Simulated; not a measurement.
# Fermi-contact shifts in Li2VP2HO8

Wanted: contact shifts and dipolar anisotropies of 7Li, 31P and 1H in paramagnetic Li2VP2HO8 at 320 K.

Method: DFT, PBEsol+U, plane-wave PAW, default files (PAW set soft_2), collinear spin, scalar-relativistic.

## Step 1: Set-up

It takes space group P2_1 (No. 4, monoclinic). The conventional cell has a = 4.864 Å, b = 8.163 Å, c = 7.620 Å, α = 90.00°, β = 104.00°, γ = 90.00°. Nearest to V lie 6 O at 1.98 to 2.11 Å. Nearest to P lie 4 O at 1.53 to 1.58 Å. Nearest to P lie 4 O at 1.54 to 1.56 Å. Nearest to O lie 1 P at 1.56 Å and 1 V at 1.98 Å and 1 Li at 1.99 Å. Nearest to O lie 1 H at 1.08 Å and 1 P at 1.58 Å and 2 Li at 2.04 to 2.44 Å. O has 1 P at 1.55 Å and 1 Li at 2.03 Å and 1 V at 2.06 Å nearest. Farther neighbours and most contacts between anions are not listed.

The cell is a computed entry of the Materials Project; it need not be the form that is stable at ambient conditions. The atoms were relaxed beforehand at this level of theory at fixed cell, with all moments parallel.

## Step 2: Saturated spin state

With all V moments parallel, the spin density at each nucleus is that of the fully magnetised paramagnet. A Hubbard U holds the open shell closer to the ion than the plain functional does, which changes how much spin reaches the ligands.

input.yaml

```yaml
crystal:
  lattice:
    - [4.8637938129, 0.0, 0.0]
    - [0.0, 8.162559032, 0.0]
    - [-1.8431648033, 0.0, 7.3939535394]
  atoms:
    - { symbol: V, position: [0.7512630453, 7.58291e-05, 0.2462785049], spin: 2.0 }
    - { symbol: V, position: [0.2487369547, 0.5000758291, 0.7537214951], spin: 2.0 }
    - { symbol: P, position: [0.619297532, 0.6510714794, 0.4867029415] }
    - { symbol: P, position: [0.380702468, 0.1510714794, 0.5132970585] }
    - { symbol: P, position: [0.1212604639, 0.852216648, 0.9813407241] }
    - { symbol: P, position: [0.8787395361, 0.352216648, 0.0186592759] }
    - { symbol: O, position: [0.6296749094, 0.4606055563, 0.9132972135] }
    - { symbol: O, position: [0.3703250906, 0.9606055563, 0.0867027865] }
    - { symbol: O, position: [0.4889959832, 0.5597241641, 0.3024201772] }
    - { symbol: O, position: [0.5110040168, 0.0597241641, 0.6975798228] }
    - { symbol: O, position: [0.6039748369, 0.1698347156, 0.4006740695] }
    - { symbol: O, position: [0.3960251631, 0.6698347156, 0.5993259305] }
    - { symbol: O, position: [0.7322600162, 0.8158821007, 0.4372360405] }
    - { symbol: O, position: [0.2677399838, 0.3158821007, 0.5627639595] }
    - { symbol: O, position: [0.9929515486, 0.9422260341, 0.8019212439] }
    - { symbol: O, position: [0.0070484514, 0.4422260341, 0.1980787561] }
    - { symbol: O, position: [0.0977346775, 0.3322241932, 0.9004023835] }
    - { symbol: O, position: [0.9022653225, 0.8322241932, 0.0995976165] }
    - { symbol: O, position: [0.2367579499, 0.6840342401, 0.9403985768] }
    - { symbol: O, position: [0.7632420501, 0.1840342401, 0.0596014232] }
    - { symbol: O, position: [0.1336201993, 0.0405281439, 0.4142212469] }
    - { symbol: O, position: [0.8663798007, 0.5405281439, 0.5857787531] }
    - { symbol: Li, position: [0.6419379898, 0.6396280219, 0.0913329504] }
    - { symbol: Li, position: [0.3580620102, 0.1396280219, 0.9086670496] }
    - { symbol: Li, position: [0.129067911, 0.8619237439, 0.5934026088] }
    - { symbol: Li, position: [0.870932089, 0.3619237439, 0.4065973912] }
    - { symbol: H, position: [0.7233011, 0.0099496298, 0.7383089524] }
    - { symbol: H, position: [0.2766989, 0.5099496298, 0.2616910476] }
magnetization:
  spin_polarized: true
kpoints:
  mp_grid: { grid: [5, 3, 3] }
scf:
  lower_state_search: "off"
  occupations: { method: fermi_dirac, width: 0.02 }
hamiltonian:
  xc: pbesol
  hubbard: [{ species: V, l: d, u_eff: 3.25 }]
output:
  efg:
    contact_densities: true
    quadrupole_moments_barn: { V: -0.052, O: -0.02558, Li: -0.0401, H: 0.00285783 }
  forces: false
  write_density: true
  write_potential: true
  elf: true
  volumetric_format: npy
```

The run is started by

```console
$ dft run input.yaml --threads 4 --pin off --max-ram 16384MiB --backend cpu --events-out ev --progress --plain --runs-dir out
```

Numbers of over 12 decimals in the logs are rounded to 6 here.

Output:

```text
[a pick of lines, long numbers rounded; other set-up, energy and force rows are left out]
Functional definition: PBEsol
Crystal: 28 atoms, lattice volume = 293.547 Å³
Basis set: ecut = 420 eV, 5743 PW (Γ)
Symmetry: 2 space group operations
Magnetic group: BNS 4.7 (UNI 14), of the structure as read, at distance tolerance 6.6e-5 Å
k-points: 16 of 45 (time reversal used)
Functional: x = pbesol(κ = 0.804, μ = 0.123457), c = pbesol(β = 0.046)
SCF iter   1: F=—  HF=-18577.779431 eV  |F-HF|=—  |Δ(HF+E_count)|=         —  Δρ=9.92e-2 (↑9.92e-2 ↓5.47e-2)  dr2=1.02e2  dr2_m=2.53e0  M=4.386 μB ∫|m|=7.295 μB  β_m=1.00  ethr=3.10e-3  ⟨swp⟩=6.8  Hψ=15635  notcnv=0  defer=179
preconditioner: auto → Kerker (q_TF=auto, 2.455 Å⁻¹)  [metal: Δε(μ)=0.010 eV  Ē_g=14.974 eV  σ=0.020 eV  W_gap=0.13  n_scr=68 (ndim 8)  ℏωp=24.9 eV  f_vac=0.007  D(μ)=12.34/eV (n_scr^D=104)]
SCF iter   2: F=—  HF=-18567.679316 eV  |F-HF|=—  |Δ(HF+E_count)|=    1.01e1  Δρ=4.22e-2 (↑4.22e-2 ↓3.42e-2)  dr2=1.69e1  dr2_m=7.43e-1  M=4.000 μB ∫|m|=5.370 μB  β_m=0.30  ethr=3.10e-3  ⟨swp⟩=3.5  Hψ=7155  notcnv=0  defer=699
SCF iter   3: F=—  HF=-18565.775309 eV  |F-HF|=—  |Δ(HF+E_count)|=    1.90e0  Δρ=2.70e-2 (↑2.70e-2 ↓2.18e-2)  dr2=6.85e0  dr2_m=4.50e-1  M=4.000 μB ∫|m|=5.231 μB  β_m=0.30  ethr=3.10e-3  ⟨swp⟩=2.6  Hψ=5359  notcnv=0  defer=699
SCF iter   4: F=—  HF=-18565.014766 eV  |F-HF|=—  |Δ(HF+E_count)|=   7.61e-1  Δρ=1.60e-2 (↑1.60e-2 ↓1.53e-2)  dr2=1.64e0  dr2_m=2.95e-1  M=4.000 μB ∫|m|=5.005 μB  β_m=0.30  ethr=3.10e-3  ⟨swp⟩=3.0  Hψ=5131  notcnv=0  defer=768
SCF iter   5: F=—  HF=-18565.117391 eV  |F-HF|=—  |Δ(HF+E_count)|=   1.03e-1  Δρ=1.28e-2 (↑1.28e-2 ↓7.56e-3)  dr2=3.91e-1  dr2_m=2.28e-1  M=4.000 μB ∫|m|=4.746 μB  β_m=0.30  ethr=1.05e-3  ⟨swp⟩=3.6  Hψ=5195  notcnv=0  defer=766
SCF iter   6: F=—  HF=-18565.344624 eV  |F-HF|=—  |Δ(HF+E_count)|=   2.27e-1  Δρ=9.39e-3 (↑9.39e-3 ↓6.42e-3)  dr2=2.34e-1  dr2_m=1.28e-1  M=4.000 μB ∫|m|=4.660 μB  β_m=0.30  ethr=2.51e-4  ⟨swp⟩=3.1  Hψ=3090  notcnv=0  defer=766
SCF iter   7: F=—  HF=-18565.494998 eV  |F-HF|=—  |Δ(HF+E_count)|=   1.50e-1  Δρ=6.94e-3 (↑2.94e-3 ↓6.94e-3)  dr2=1.19e-1  dr2_m=4.82e-2  M=4.000 μB ∫|m|=4.662 μB  β_m=1.00  ethr=1.50e-4  ⟨swp⟩=3.5  Hψ=6243  notcnv=0  defer=767
SCF iter   8: F=—  HF=-18565.559585 eV  |F-HF|=—  |Δ(HF+E_count)|=   6.46e-2  Δρ=1.90e-3 (↑9.57e-4 ↓1.90e-3)  dr2=1.71e-2  dr2_m=2.15e-3  M=4.000 μB ∫|m|=4.537 μB  β_m=0.30  ethr=7.65e-5  ⟨swp⟩=3.2  Hψ=5826  notcnv=0  defer=763
SCF iter   9: F=—  HF=-18565.597673 eV  |F-HF|=—  |Δ(HF+E_count)|=   3.81e-2  Δρ=1.20e-3 (↑1.17e-3 ↓1.20e-3)  dr2=3.92e-3  dr2_m=2.83e-3  M=4.000 μB ∫|m|=4.492 μB  β_m=0.30  ethr=1.10e-5  ⟨swp⟩=3.0  Hψ=5291  notcnv=0  defer=763
SCF iter  10: F=—  HF=-18565.617859 eV  |F-HF|=—  |Δ(HF+E_count)|=   2.02e-2  Δρ=1.12e-3 (↑1.12e-3 ↓9.60e-4)  dr2=3.09e-3  dr2_m=2.36e-3  M=4.000 μB ∫|m|=4.463 μB  β_m=0.65  ethr=2.51e-6  ⟨swp⟩=2.7  Hψ=3701  notcnv=0  defer=761
[...]
SCF iter  19: F=—  HF=-18565.647846 eV  |F-HF|=—  |Δ(HF+E_count)|=   8.42e-5  Δρ=5.39e-5 (↑5.39e-5 ↓1.32e-5)  dr2=7.21e-6  dr2_m=1.92e-6  M=4.000 μB ∫|m|=4.354 μB  β_m=0.53  ethr=8.20e-9  ⟨swp⟩=2.4  Hψ=5318  notcnv=0  defer=760
SCF iter  20: F=—  HF=-18565.647933 eV  |F-HF|=—  |Δ(HF+E_count)|=   8.62e-5  Δρ=3.95e-5 (↑3.95e-5 ↓1.17e-5)  dr2=2.71e-6  dr2_m=1.15e-6  M=4.000 μB ∫|m|=4.354 μB  β_m=1.00  ethr=4.62e-9  ⟨swp⟩=2.5  Hψ=5594  notcnv=0  defer=760
SCF iter  21: F=—  HF=-18565.647990 eV  |F-HF|=—  |Δ(HF+E_count)|=   5.74e-5  Δρ=3.40e-5 (↑3.40e-5 ↓1.06e-5)  dr2=2.63e-6  dr2_m=7.02e-7  M=4.000 μB ∫|m|=4.355 μB  β_m=1.00  ethr=1.74e-9  ⟨swp⟩=3.3  Hψ=7216  notcnv=0  defer=760
SCF iter  22: F=—  HF=-18565.647995 eV  |F-HF|=—  |Δ(HF+E_count)|=   4.71e-6  Δρ=2.81e-5 (↑2.81e-5 ↓8.20e-6)  dr2=1.39e-6  dr2_m=4.92e-7  M=4.000 μB ∫|m|=4.355 μB  β_m=1.00  ethr=1.69e-9  ⟨swp⟩=2.0  Hψ=5296  notcnv=0  defer=760
SCF iter  23: F=—  HF=-18565.648008 eV  |F-HF|=—  |Δ(HF+E_count)|=   1.38e-5  Δρ=2.41e-5 (↑2.41e-5 ↓5.71e-6)  dr2=8.75e-7  dr2_m=3.73e-7  M=4.000 μB ∫|m|=4.355 μB  β_m=1.00  ethr=8.89e-10  ⟨swp⟩=2.3  Hψ=5266  notcnv=0  defer=760
SCF iter  24: F=—  HF=-18565.648018 eV  |F-HF|=—  |Δ(HF+E_count)|=   9.78e-6  Δρ=2.17e-5 (↑2.17e-5 ↓6.92e-6)  dr2=8.87e-7  dr2_m=2.74e-7  M=4.000 μB ∫|m|=4.355 μB  β_m=0.71  ethr=5.61e-10  ⟨swp⟩=2.5  Hψ=5361  notcnv=0  defer=760
SCF iter  25: F=—  HF=-18565.648031 eV  |F-HF|=—  |Δ(HF+E_count)|=   1.23e-5  Δρ=1.47e-5 (↑1.47e-5 ↓4.70e-6)  dr2=5.40e-7  dr2_m=1.24e-7  M=4.000 μB ∫|m|=4.355 μB  β_m=1.00  ethr=5.61e-10  ⟨swp⟩=2.7  Hψ=5557  notcnv=0  defer=760
SCF iter  26: F=—  HF=-18565.648038 eV  |F-HF|=—  |Δ(HF+E_count)|=   7.31e-6  Δρ=1.04e-5 (↑1.04e-5 ↓6.35e-6)  dr2=4.88e-7  dr2_m=4.59e-8  M=4.000 μB ∫|m|=4.355 μB  β_m=1.00  ethr=3.46e-10  ⟨swp⟩=3.1  Hψ=6466  notcnv=0  defer=760
SCF iter  27: F=—  HF=-18565.648040 eV  |F-HF|=—  |Δ(HF+E_count)|=   2.09e-6  Δρ=6.89e-6 (↑6.89e-6 ↓6.03e-6)  dr2=3.80e-7  dr2_m=6.23e-9  M=4.000 μB ∫|m|=4.355 μB  β_m=0.91  ethr=3.13e-10  ⟨swp⟩=2.5  Hψ=5452  notcnv=0  defer=760
SCF iter  28: F=-18565.648040 eV  HF=-18565.648040 eV  |F-HF|=1.07e-8  |Δ(HF+E_count)|=   2.60e-7  Δρ=1.56e-6 (↑1.38e-6 ↓1.56e-6)  dr2=3.34e-8  dr2_m=9.42e-10  M=4.000 μB ∫|m|=4.354 μB  ethr=6.41e-11  ⟨swp⟩=14.3  Hψ=21708  notcnv=0
[...]
electrostatic potential = -619.120229 V   contact ρ = 2141.207324 e/Å³   contact ρ_s (e/Å³): all electrons +0.009304, valence +0.008138
  atom  11  O  V_zz =    +9.278575   η = 0.3053   by run symmetry: allowed   C_q = -5.7390 MHz
            electrostatic potential = -619.470796 V   contact ρ = 2142.249840 e/Å³   contact ρ_s (e/Å³): all electrons -0.041495, valence -0.058749
  atom  12  O  V_zz =    +9.278575   η = 0.3053   by run symmetry: allowed   C_q = -5.7390 MHz
            electrostatic potential = -619.470796 V   contact ρ = 2142.249840 e/Å³   contact ρ_s (e/Å³): all electrons -0.041495, valence -0.058749
  atom  13  O  V_zz =   +10.114732   η = 0.1349   by run symmetry: allowed   C_q = -6.2562 MHz
            electrostatic potential = -619.673979 V   contact ρ = 2141.884814 e/Å³   contact ρ_s (e/Å³): all electrons -0.110212, valence -0.109625
  atom  14  O  V_zz =   +10.114732   η = 0.1349   by run symmetry: allowed   C_q = -6.2562 MHz
            electrostatic potential = -619.673979 V   contact ρ = 2141.884814 e/Å³   contact ρ_s (e/Å³): all electrons -0.110212, valence -0.109625
  atom  15  O  V_zz =    +8.957382   η = 0.2960   by run symmetry: allowed   C_q = -5.5403 MHz
            electrostatic potential = -620.005168 V   contact ρ = 2142.324661 e/Å³   contact ρ_s (e/Å³): all electrons +0.010738, valence +0.008364
  atom  16  O  V_zz =    +8.957382   η = 0.2960   by run symmetry: allowed   C_q = -5.5403 MHz
            electrostatic potential = -620.005168 V   contact ρ = 2142.324661 e/Å³   contact ρ_s (e/Å³): all electrons +0.010738, valence +0.008364
  atom  17  O  V_zz =    +9.316459   η = 0.3226   by run symmetry: allowed   C_q = -5.7624 MHz
            electrostatic potential = -619.603374 V   contact ρ = 2142.166835 e/Å³   contact ρ_s (e/Å³): all electrons -0.045089, valence -0.067713
  atom  18  O  V_zz =    +9.316459   η = 0.3226   by run symmetry: allowed   C_q = -5.7624 MHz
            electrostatic potential = -619.603374 V   contact ρ = 2142.166835 e/Å³   contact ρ_s (e/Å³): all electrons -0.045089, valence -0.067713
  atom  19  O  V_zz =   +10.091702   η = 0.1838   by run symmetry: allowed   C_q = -6.2419 MHz
            electrostatic potential = -619.829860 V   contact ρ = 2141.885591 e/Å³   contact ρ_s (e/Å³): all electrons -0.116463, valence -0.115019
  atom  20  O  V_zz =   +10.091702   η = 0.1838   by run symmetry: allowed   C_q = -6.2419 MHz
            electrostatic potential = -619.829860 V   contact ρ = 2141.885591 e/Å³   contact ρ_s (e/Å³): all electrons -0.116463, valence -0.115019
  atom  21  O  V_zz =    +9.924436   η = 0.1626   by run symmetry: allowed   C_q = -6.1385 MHz
            electrostatic potential = -619.579117 V   contact ρ = 2141.715831 e/Å³   contact ρ_s (e/Å³): all electrons -0.110051, valence -0.119590
  atom  22  O  V_zz =    +9.924436   η = 0.1626   by run symmetry: allowed   C_q = -6.1385 MHz
            electrostatic potential = -619.579117 V   contact ρ = 2141.715831 e/Å³   contact ρ_s (e/Å³): all electrons -0.110051, valence -0.119590
  atom  23  Li V_zz =    -0.093908   η = 0.4650   by run symmetry: allowed   C_q = +0.0911 MHz
            electrostatic potential = -168.167245 V   contact ρ = 92.955317 e/Å³   contact ρ_s (e/Å³): all electrons +0.008470, valence +0.008385
  atom  24  Li V_zz =    -0.093908   η = 0.4650   by run symmetry: allowed   C_q = +0.0911 MHz
            electrostatic potential = -168.167245 V   contact ρ = 92.955317 e/Å³   contact ρ_s (e/Å³): all electrons +0.008470, valence +0.008385
  atom  25  Li V_zz =    -0.106077   η = 0.9396   by run symmetry: allowed   C_q = +0.1029 MHz
            electrostatic potential = -168.198675 V   contact ρ = 92.969823 e/Å³   contact ρ_s (e/Å³): all electrons +0.006310, valence +0.006235
  atom  26  Li V_zz =    -0.106077   η = 0.9396   by run symmetry: allowed   C_q = +0.1029 MHz
            electrostatic potential = -168.198675 V   contact ρ = 92.969823 e/Å³   contact ρ_s (e/Å³): all electrons +0.006310, valence +0.006235
  atom  27  H  V_zz =    +1.284418   η = 0.1866   by run symmetry: allowed   C_q = +0.0888 MHz
            electrostatic potential = -36.818934 V   contact ρ = 2.203102 e/Å³   contact ρ_s (e/Å³): all electrons +0.000398, valence +0.000398
  atom  28  H  V_zz =    +1.284418   η = 0.1866   by run symmetry: allowed   C_q = +0.0888 MHz
            electrostatic potential = -36.818934 V   contact ρ = 2.203102 e/Å³   contact ρ_s (e/Å³): all electrons +0.000398, valence +0.000398
--- Band table (eV; the first three rows and the last of 32) ---
  k-point 0 ↑: bands = ["-59.9833", "-59.9833", "-37.9261", "-37.9260", "-37.9078", "-37.9078", "-34.0708", "-34.0708", "-33.9889", "-33.9888", "-33.6247", "-33.6246", "-16.4515", "-16.2742", "-15.9191", "-15.8390", "-14.3336", "-14.2963", "-13.7905", "-13.6249", "-13.6153", "-13.4970", "-13.4758", "-13.4221", "-13.4095", "-13.2899", "-13.2216", "-13.1829", "-5.0097", "-4.5889", "-3.5043", "-3.2761", "-2.9409", "-2.5 [...]
  k-point 1 ↑: bands = ["-59.9833", "-59.9833", "-37.9260", "-37.9260", "-37.9079", "-37.9078", "-34.0708", "-34.0708", "-33.9889", "-33.9888", "-33.6246", "-33.6246", "-16.4167", "-16.2738", "-15.9738", "-15.8453", "-14.2929", "-14.2850", "-13.7737", "-13.6235", "-13.6133", "-13.5229", "-13.4934", "-13.4147", "-13.4056", "-13.2916", "-13.2161", "-13.2016", "-4.8502", "-4.5708", "-3.7959", "-3.5563", "-2.6460", "-2.4 [...]
  k-point 2 ↑: bands = ["-59.9833", "-59.9833", "-37.9260", "-37.9260", "-37.9078", "-37.9078", "-34.0708", "-34.0708", "-33.9889", "-33.9888", "-33.6246", "-33.6246", "-16.4098", "-16.3213", "-15.9005", "-15.8608", "-14.3249", "-14.3064", "-13.7147", "-13.6326", "-13.6085", "-13.5469", "-13.4500", "-13.4202", "-13.4064", "-13.3384", "-13.2120", "-13.1919", "-4.8871", "-4.6732", "-3.5201", "-3.4114", "-2.8257", "-2.6 [...]
  k-point 15 ↓: bands = ["-58.0665", "-58.0665", "-37.9243", "-37.9241", "-37.9065", "-37.9064", "-32.5062", "-32.5061", "-32.2666", "-32.2665", "-31.2408", "-31.2407", "-16.3151", "-16.2651", "-15.8593", "-15.8302", "-14.2778", "-14.2268", "-13.8437", "-13.8170", "-13.5864", "-13.5644", "-13.5190", "-13.5079", "-13.3727", "-13.3438", "-13.2434", "-13.2191", "-4.6459", "-4.6085", "-3.5621", "-3.3805", "-2.6051", "-2. [...]
Occupation matrices written to <dir>
[key lines of the parts left out:]
SCF converged after 28 iterations
Magnetization: 4.0000 μB (80.0000 up, 76.0000 down)
Free energy (F): -18565.648040 eV
Fermi energy:    5.696735 eV
```

The job ended after 57 s (4 threads of Intel Xeon Platinum 8488C (Sapphire Rapids), shared host; peak memory 1.6 GiB; 3.6 min of CPU time).

The cell holds 4.00 μB on 2 V, so S = 1.00. The contact field is B = (2μ₀/3) μB ρ_s, 7.769 T for 1 e/Å³, and A_iso = γB/(2πS) sums over all ions. The valence part leaves out the polarisation of the shells that the files keep in the core (H has none; for Li and Na most or all inner electrons count as valence):

| site | atom | atoms in cell | links to V | field (T) | valence part (T) | A_iso (MHz) |
| --- | --- | --- | --- | --- | --- | --- |
| Li(1) | 23 | 2 | 2 V through links of 94 to 100° (2) and 104° (1) | 0.0658 | 0.0651 | 1.09 |
| Li(2) | 25 | 2 | 2 V through links of 94 to 103° (3) | 0.0490 | 0.0484 | 0.811 |
| P(1) | 3 | 2 | 3 V through links of 130° (1) and 151 to 154° (2) | 1.29 | 1.26 | 22.3 |
| P(2) | 5 | 2 | 3 V through links of 130° (1) and 148 to 155° (2) | 1.40 | 1.37 | 24.1 |
| H | 27 | 2 | no V linked through a nearest anion | 0.00309 | 0.00309 | 0.132 |
| O(1) | 7 | 2 | bonded to 1 V at 1.98 Å | -1.00 | -1.08 | 5.79 |
| O(2) | 9 | 2 | no V within 3.2 Å | 0.0723 | 0.0632 | -0.417 |
| O(3) | 11 | 2 | bonded to 1 V at 2.06 Å | -0.322 | -0.456 | 1.86 |
| O(4) | 13 | 2 | bonded to 1 V at 2.11 Å | -0.856 | -0.852 | 4.94 |
| O(5) | 15 | 2 | no V within 3.2 Å | 0.0834 | 0.0650 | -0.482 |
| O(6) | 17 | 2 | bonded to 1 V at 2.02 Å | -0.350 | -0.526 | 2.02 |
| O(7) | 19 | 2 | bonded to 1 V at 2.08 Å | -0.905 | -0.894 | 5.22 |
| O(8) | 21 | 2 | bonded to 1 V at 2.01 Å | -0.855 | -0.929 | 4.94 |

Spin density in the bc plane at fractional x = 0.098, with atoms of P and O and Li within 0.2 Å of it.

Ten even steps from '0' (-0.05 e/Å³) to '9' (0.34 e/Å³), each cell a mean:
```
11111110111111111111111
11111111001111111111111
11111111001221111111111
11111111012563111111111
11111111112795211111111
11111111124455311111111
11111111136513211111111
11111111123311111111111
11111111111111111111111
11111111111111111111111
11111111111111111111111
10111111111111111111111
00011111111111111111111
00111111111111111111111
11111111111111111111111
11111111111111111111111
11111111111111111111111
11111111111111111111111
11111111111111111111111
11111111111111111111111
11111111111111111111111
```
Columns run along b (8.2 Å), rows up along c (7.6 Å). Atoms in or near the plane, at fractional coordinates: P at (0.85, 0.98), O at (0.33, 0.90), O at (0.04, 0.41), Li at (0.86, 0.59).

[end of part 1 of 2]

[Logs are printed without paths, hosts, clocks, repeated set-up lines and the standing remarks that a program may print on its own settings, such as how far it seeks lower states.]

[Hosts, paths, dates, database ids (printed as entryN), source tags and the programs' standing remarks are cut or masked in the printed files.]
